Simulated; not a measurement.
The compound is TiSe2 (1H sheet).

The cell holds 3 atoms: 1 Ti and 2 Se. Its edges and angles: a = 3.493 Å, b = 3.493 Å, c = 30.368 Å, α = 90.0°, β = 90.0°, γ = 120.0°. Vacuum lies along c.

```
Ti Se
1.0
    -3.02516    1.74658    0.00000
     0.00000   -3.49316    0.00000
     0.00000    0.00000   30.36808
Ti Se
1 2
Direct
  0.00000 0.00000 0.31210
  0.33333 0.66667 0.36540
  0.33333 0.66667 0.25879
```

The structure was relaxed with PBE. The structure was generated from a model, not taken from a measurement. The runs that relaxed it are not among those shown. The program's search for lower electronic states was switched off, so nothing shows that the state found is the lowest. PAW set soft_2, made with PBE.

A constrained-RPA run (non-magnetic PBE; Ti d + anion p, bands v6 to c5, 6×6×1 mesh, medium accuracy) builds 11 functions on bands 8.3 eV wide, with 12.0 electrons in the window. The bare on-site interaction is 16.6 eV and the bare J 0.57 eV.

Q: What U and J survive the screening?

On the Ti d shell, U = 8.98 eV (54 % of the bare value), U′ = 8.06 eV, J = 0.46 eV.

The parent state is non-magnetic and the interaction static (zero frequency); U depends on the window and the orbitals, so it belongs to this model alone. A window that holds the anion p bands defines a model with explicit ligands; its U belongs to that model and is not the U of DFT+U.

Run time: 10 min on 8 threads of Arm Neoverse V1, shared host (SCF and constrained RPA, PBE, TiSe2, 3 atoms, k-mesh 9×9×1, cutoff 420 eV, screening k-mesh 6×6×1).

[Paths, hosts, dates, memory and timing lines, banners, echoed tables and standing remarks are left out of the program output.]

[Logs are printed without paths, hosts, clocks, repeated set-up lines and the standing remarks that a program may print on its own settings, such as how far it seeks lower states.]

[Runs of the session that timed out or met a known fault of the program may be left out.]

[Hosts, paths, dates, database ids (printed as entryN), source tags and the programs' standing remarks are cut or masked in the printed files.]
